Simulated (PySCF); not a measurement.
Gas-phase reaction: SeF6 + 4 H2 ⇌ H2Se + 6 HF

Energies from PySCF (xtb for GFN2), thermal terms from the rigid-rotor harmonic-oscillator model, ideal gas at 1 bar. † marks an energy on the PBE0/def2-TZVP geometry and frequencies; other levels use their own. MP2 and CCSD(T) freeze the core. 6-31G* has spherical d functions here. All species are closed-shell singlets. B3LYP is the form with VWN-RPA correlation. Se: all electrons, no relativistic terms. MP2 isn't extrapolated to the basis-set limit. CCSD(T) isn't extrapolated to the basis-set limit.

| level | ΔH°(298 K), kJ |
|---|---|
| B3LYP/6-31G* | -194 |
| CCSD(T)/def2-SVP† | -496 |
| GFN2-xTB | -94 |
| HF/6-31G* | -462 |
| HF/def2-TZVP† | -524 |
| MP2/def2-SVP† | -478 |
| PBE/def2-TZVP† | … |
| PBE0/def2-SVP† | … |
| PBE0/def2-TZVP | … |
| ωB97M-V/def2-TZVP† | -382 |
| ωB97X-V/def2-TZVP† | … |

**Question.** Complete the blanks.

**Answer.** 
- PBE/def2-TZVP†, ΔH°(298 K), kJ: -358
- PBE0/def2-SVP†, ΔH°(298 K), kJ: -397
- PBE0/def2-TZVP, ΔH°(298 K), kJ: -405
- ωB97X-V/def2-TZVP†, ΔH°(298 K), kJ: -357
